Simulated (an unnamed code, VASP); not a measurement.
# GaSi2P in two plane-wave programs

One calculation is typed for both programs; each brings its own data sets. How far apart do they land? The cell is taken from a series of runs on this material, whose earlier steps may have relaxed, scaled, displaced or heated it; both programs get it as it stands.

Main program and level: unnamed code; plane waves, with VASP 6.6.1 beside it; PBEsol.

### Step 1. The starting structure

The cell holds 12 atoms: 3 Ga, 3 P and 6 Si. Its edges and angles: a = 3.843 Å, b = 5.429 Å, c = 11.551 Å, α = 90.0°, β = 90.0°, γ = 90.0°. It derives from GaP. The structure's axis is c.

### Step 2. The unnamed code: G0W0 gap, PBEsol

The unnamed code runs on its PAW soft_1 files.

Quasiparticle shifts depend on high empty states and on the cores, so they are the hardest test of two PAW sets.

The input, input.yaml:

```yaml
crystal:
  lattice:
    - [3.843404156, 0.0, 0.0]
    - [0.0, 5.4290093868, -5.64569e-05]
    - [0.0, -0.0001197637, 11.5507987848]
  atoms:
    - { symbol: Ga, position: [0.0, 0.0084371012, 0.0803806764] }
    - { symbol: P, position: [0.5, 0.2643226924, 0.0840269086] }
    - { symbol: Ga, position: [0.5, 0.5239220141, 0.2507303519] }
    - { symbol: P, position: [0.0, 0.7735290135, 0.2507058409] }
    - { symbol: Ga, position: [0.0, 0.0084593226, 0.4210271962] }
    - { symbol: P, position: [0.5, 0.26432075, 0.41742573] }
    - { symbol: Si, position: [0.5, 0.4884272085, 0.5851695215] }
    - { symbol: Si, position: [0.0, 0.7368720631, 0.5835029202] }
    - { symbol: Si, position: [0.0, -0.0219224777, 0.7507067365] }
    - { symbol: Si, position: [0.5, 0.2283423147, 0.7507281947] }
    - { symbol: Si, position: [0.5, 0.4884205659, 0.9162917447] }
    - { symbol: Si, position: [0.0, 0.7368694318, 0.9179016077] }
kpoints:
  mp_grid: { grid: [4, 4, 2] }
hamiltonian:
  xc: pbesol
  pseudopotentials: { kind: paw, paw: { folder: soft_1 }, xc_functional: pbe }
scf:
  occupations: { method: fixed }
gw:
  n_empty_bands: 118
  ecut_chi: 36
  qp_bands: [v4, c4]
  qp_kpoints: band_edges
  screening: { model: contour_deformation }
```

Launch:

```bash
dft run input.yaml --threads 4 --pin off --max-ram 17510MiB --backend cpu --events-out ev --progress --plain --runs-dir out
```

Numbers of over 12 decimals in the logs are rounded to 6 here.

The program printed:

```text
Engine: dft, aarch64-unknown-linux-gnu
Pseudopotentials: kind: paw
Pseudopotential: Ga, paw, valence charge 13, recommended cutoff 420 eV (normal), soft_1/Ga.paw
Pseudopotential: P, paw, valence charge 5, recommended cutoff 420 eV (normal), soft_1/P.paw
Pseudopotential: Si, paw, valence charge 4, recommended cutoff 420 eV (normal), soft_1/Si.paw
Functional definition: PBEsol
  exchange = pbesol_x
  correlation = pbesol_c
Crystal: 12 atoms, lattice volume = 241.018 Å³
Basis set: ecut = 420 eV, 4705 PW (Γ)
Bands: 51, of which v1, the nominal top of the filled ones, is band 39 counted from 1 (38 counted from 0)
Symmetry: 2 space group operations
Space group: Pm (ITA 6), of the structure as read, at distance tolerance 6.2e-5 Å
k-points: 18 of 32 (time reversal used)
Non-local potential: Ga, projectors of the file, l = 0: 2, l = 1: 2, l = 2: 3, l = 3: 1
Non-local potential: P, projectors of the file, l = 0: 2, l = 1: 2, l = 2: 1
Non-local potential: Si, projectors of the file, l = 0: 2, l = 1: 2, l = 2: 1
PAW form: soft (Blöchl's): semilocal exchange-correlation on the pseudo side does not see the compensation charge
PAW frozen core: Ga, regenerated for the run's functional, and the local potential with it (the file was generated under x = pbe(κ = 0.804, μ = 0.219515), c = pbe(β = 0.066725))
PAW frozen core: P, regenerated for the run's functional, and the local potential with it (the file was generated under x = pbe(κ = 0.804, μ = 0.219515), c = pbe(β = 0.066725))
PAW frozen core: Si, regenerated for the run's functional, and the local potential with it (the file was generated under x = pbe(κ = 0.804, μ = 0.219515), c = pbe(β = 0.066725))
PAW one-centre angular grid: Ga, 590 points (default); XC on 64 Gauss nodes
PAW one-centre angular grid: P, 110 points (default); XC on 64 Gauss nodes
PAW one-centre angular grid: Si, 110 points (default); XC on 64 Gauss nodes
Initial density: superposition of atomic densities (chi_scale 0.1, normalization cell, long waves kept (reshape's long-wave potential 0.26 eV rms))
Initial wavefunctions: pseudopotential atomic-orbital guess
Functional: x = pbesol(κ = 0.804, μ = 0.123457), c = pbesol(β = 0.046)
SCF iter   1: F=—  HF=-17182.116801 eV  |F-HF|=—  |Δ(HF+E_count)|=         —  Δρ=4.57e-2  dr2=5.92e0  ethr=3.10e-3  ⟨swp⟩=6.1  Hψ=3572  notcnv=0  defer=165
preconditioner: auto → Resta (q_TF=auto, 2.261 Å⁻¹)  ε∞=4.3  [insulator: Δε(μ)=0.775 eV  Ē_g=11.675 eV  n_scr=44 (ndim 8)  ℏωp=21.1 eV  f_vac=0.000  ε∞_Penn≈4.3]
SCF iter   2: F=—  HF=-17181.023205 eV  |F-HF|=—  |Δ(HF+E_count)|=    1.09e0  Δρ=2.63e-2  dr2=1.42e0  ethr=3.10e-3  ⟨swp⟩=3.3  Hψ=1459  notcnv=0  defer=162
SCF iter   3: F=—  HF=-17180.720383 eV  |F-HF|=—  |Δ(HF+E_count)|=   3.03e-1  Δρ=5.92e-3  dr2=1.65e-1  ethr=1.81e-3  ⟨swp⟩=2.2  Hψ=1547  notcnv=0  defer=174
SCF iter   4: F=—  HF=-17180.668868 eV  |F-HF|=—  |Δ(HF+E_count)|=   5.15e-2  Δρ=2.17e-3  dr2=1.39e-2  ethr=2.11e-4  ⟨swp⟩=3.2  Hψ=1600  notcnv=0  defer=180
SCF iter   5: F=—  HF=-17180.665530 eV  |F-HF|=—  |Δ(HF+E_count)|=   3.34e-3  Δρ=9.85e-4  dr2=2.32e-3  ethr=1.78e-5  ⟨swp⟩=2.4  Hψ=1717  notcnv=0  defer=179
SCF iter   6: F=—  HF=-17180.667323 eV  |F-HF|=—  |Δ(HF+E_count)|=   1.79e-3  Δρ=2.55e-4  dr2=2.35e-4  ethr=2.98e-6  ⟨swp⟩=3.0  Hψ=1556  notcnv=0  defer=180
SCF iter   7: F=—  HF=-17180.667468 eV  |F-HF|=—  |Δ(HF+E_count)|=   1.46e-4  Δρ=4.19e-5  dr2=4.90e-6  ethr=3.01e-7  ⟨swp⟩=2.0  Hψ=1446  notcnv=0  defer=178
SCF iter   8: F=—  HF=-17180.667473 eV  |F-HF|=—  |Δ(HF+E_count)|=   4.85e-6  Δρ=2.70e-5  dr2=1.12e-6  ethr=6.28e-9  ⟨swp⟩=2.5  Hψ=1593  notcnv=0  defer=178
SCF iter   9: F=—  HF=-17180.667473 eV  |F-HF|=—  |Δ(HF+E_count)|=   5.25e-7  Δρ=8.05e-6  dr2=1.18e-7  ethr=1.43e-9  ⟨swp⟩=2.0  Hψ=1519  notcnv=0  defer=178
SCF iter  10: F=-17180.667473 eV  HF=-17180.667473 eV  |F-HF|=3.69e-9  |Δ(HF+E_count)|=   1.86e-7  Δρ=2.11e-6  dr2=1.67e-8  ethr=1.28e-10  ⟨swp⟩=16.4  Hψ=5218  notcnv=0
SCF 1 converged in 10 iterations: F = -17180.667473 eV  dr2 = 1.67e-8
  greatest PAW one-centre occupation: 0.994 electrons in one spin orbital (limit 2), on the Ga atom at site 2 (counted from 0), in its partial waves of l = 2
NSCF: frozen V_eff on 18 k-points
G₀W₀ screening: q 1/18
[... further progress lines ...]
SCF converged after 10 iterations
Free energy (F): -17180.667473 eV
Harris-Foulkes:  -17180.667473 eV  (|F-HF|=3.69e-9)
Internal energy: -17180.667473 eV  (E = F + TS)
E sigma→0 (E₀):  -17180.667473 eV
Fermi energy:    6.733945 eV
--- Per-component energies (eV) ---
  E_band       = -167.706902
  E_kinetic    = 786.414329
  E_local      = -7234.476367  (includes V_loc(G=0)·N_el)
  E_nonlocal   = -41.312985
  E_hartree    = 4107.158862
  E_xc         = -741.040129
  E_vxc        = -638.940071  (∫ρ·V_xc dr)
  E_paw        = -10472.140495  (= ΣΔE_a)
[...]
k-point 2: bands = [... 35 lower, 5.6403, 5.9237, 6.0778, 6.2091, 7.4904, 8.2915, 8.4733, 8.4770, ... 8 higher]
  k-point 17: bands = [... 35 lower, 4.8377, 5.0177, 5.1339, 5.3454, 9.0032, 9.0697, 9.4066, 9.6456, ... 8 higher]
--- G₀W₀: contour deformation, 6 samples at zero and on the imaginary axis and 1 off it, 32 q-points, 118 empty bands' worth ---
  eigenvalues of the whole cell's RPA ε∞ on this k-mesh (on a slab, of 1 + 4πα/V) = 13.2273, 14.3530, 16.4766; static W/v taken at q = 0 is 0.066479
  gw.qp_kpoints: band_edges: 10 of 18 stored k-points solved, in 1 pass; an edge of the gap read off the rows below is read off those points alone
    valence top: of the k-points left out ik 8 came nearest to being solved in a further pass, in band 39 (counted from 1, as in the quasiparticle table): it holds the edge there only if its correction is more favourable than any solved in that band by at least 0.590 eV; those differ by 0.150 eV
    conduction bottom: of the k-points left out ik 8 came nearest to being solved in a further pass, in band 40 (counted from 1, as in the quasiparticle table): it holds the edge there only if its correction is more favourable than any solved in that band by at least 0.661 eV; those differ by 0.280 eV
  `?` marks the rows in doubt; gw_qp.tsv's column doubts and the gw_qp event give each row's grounds
    ik  band        ε_KS         Σx   Σc(E_QP)       V_xc       Z   E_QP_lin       E_QP  E_QP is
     0    36      6.1459   -15.6993     1.9860   -13.9061  0.7664     6.3382     6.3387  root
     0    37      6.6900   -15.4220     1.5182   -14.1701  0.7741     6.9556     6.9563  root
     0    38      6.7234   -15.4764     1.7609   -13.9485  0.7711     6.9559     6.9564  root
     0    39      6.7339   -15.2614     1.5456   -13.9669  0.7745     6.9845     6.9851  root
     0    40      7.4819    -6.6841    -3.3959   -10.6150  0.7836     8.0207     8.0169  root
     0    41      7.6698    -6.7071    -3.4405   -10.7310  0.7819     8.2580     8.2531  root
     0    42      8.4631    -6.5051    -3.7096   -10.8378  0.7773     9.0929     9.0862  root
     0    43      8.6604    -7.0362    -3.6873   -11.3757  0.7815     9.3200     9.3126  root
     1    36      5.8000   -15.2759     1.6622   -13.7968  0.7682     5.9829     5.9832  root
     1    37      6.1029   -14.3833     1.5245   -13.0899  0.7697     6.3334     6.3340  root
     1    38      6.4466   -16.4655     1.9381   -14.7318  0.7707     6.6506     6.6510  root
     1    39      6.6650   -15.1147     1.7522   -13.5999  0.7698     6.9018     6.9024  root
     1    40      7.6553    -6.1384    -3.5517   -10.2437  0.7794     8.2133     8.2089  root
     1    41      8.1076    -6.8104    -3.5794   -10.9738  0.7839     8.6969     8.6916  root
     1    42      9.1206    -6.8366    -3.7373   -11.2407  0.7689     9.7962     9.7874  root
     1    43      9.1960    -8.1369    -3.7484   -12.7446  0.7730    10.0667    10.0553  root
     2    36      5.6403   -16.1825     2.1562   -14.1694  0.7635     5.7831     5.7834  root
     2    37      5.9237   -15.5542     2.0490   -13.6837  0.7642     6.1017     6.1021  root
     2    38      6.0778   -15.0493     1.8927   -13.3476  0.7650     6.2684     6.2689  root
     2    39      6.2091   -14.5997     1.5796   -13.2307  0.7704     6.4192     6.4197  root
     2    40      7.4904    -6.8971    -3.3373   -10.8104  0.7826     8.0709     8.0665  root
     2    41      8.2915    -6.8004    -3.6092   -11.0503  0.7775     8.9391     8.9323  root
     2    42      8.4733    -7.8716    -3.5350   -12.1490  0.7780     9.2281     9.2157  root
     2    43      8.4770    -7.7935    -3.5148   -12.0295  0.7781     9.2084     9.1982  root
[...]
5    41      8.1629    -8.5336    -3.4178   -12.7049  0.7805     8.9263     8.9164  root ?
[...]
16    36      4.9965   -15.4373     2.1434   -13.4456  0.7592     5.1479     5.1482  root
    16    37      5.3352   -15.4833     2.0781   -13.5651  0.7610     5.4949     5.4952  root
    16    38      5.6767   -15.3824     1.9621   -13.5885  0.7649     5.8445     5.8449  root
    16    39      5.9891   -15.1763     1.8911   -13.4626  0.7666     6.1660     6.1664  root
    16    40      7.7697    -8.8855    -3.2883   -12.9501  0.7817     8.5533     8.5459  root
    16    41      8.4699    -8.8779    -3.3727   -13.1094  0.7821     9.3377     9.3287  root
    16    42      9.8058    -6.3687    -3.9244   -10.9873  0.7626    10.5109    10.5001  root
    16    43     10.0228    -7.4425    -3.9924   -12.2718  0.7596    10.8726    10.8597  root
```

Run time: 90 s. Hardware: 4 threads of Arm Neoverse V2, shared host; peak memory 1.3 GiB.

In the SCF lines HF is the Harris–Foulkes energy and dr2 the Hartree energy of the density residual, in eV; the loop may stop once dr2 is under the threshold and the program's other checks hold. Hψ counts applications of the Hamiltonian.

[end of part 1 of 2]

[Lines on the potential files, build, host, timing and source positions are cut from VASP's logs without a mark.]

[Logs are printed without paths, hosts, clocks, repeated set-up lines and the standing remarks that a program may print on its own settings, such as how far it seeks lower states.]

[Hosts, paths, dates, database ids (printed as entryN), source tags and the programs' standing remarks are cut or masked in the printed files.]

[VASP runs that did not converge can be left out without a line of their own.]
